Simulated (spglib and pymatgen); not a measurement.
## CdCo$_{3}$N in Pm-3m

Space group Pm-3m (No. 221); a = 3.855 Å, b = 3.855 Å, c = 3.855 Å, α = 90.00°, β = 90.00°, γ = 90.00°

| atom | site | symmetry | x | y | z |
|---|---|---|---|---|---|
| Cd | 1a | m-3m | 0.0000 | 0.0000 | 0.0000 |
| Co | 3c | 4/mm.m | 0.0000 | 0.5000 | 0.5000 |
| N | 1b | m-3m | 0.5000 | 0.5000 | 0.5000 |

Task: Decompose the zone-centre vibrations into irreducible representations and say which are IR or Raman active.

Result: Point group m-3m, 5 atoms in the primitive cell, 15 modes. Γ = 4T1u + T2u. Acoustic: T1u. IR active: 3T1u. Raman active: none. Silent: T2u. (Labels as in phonopy's character tables, standard setting.)

Structure: Materials Project mp-1017553, relaxed with DFT. (spglib and pymatgen; tolerance 0.01 Å.)
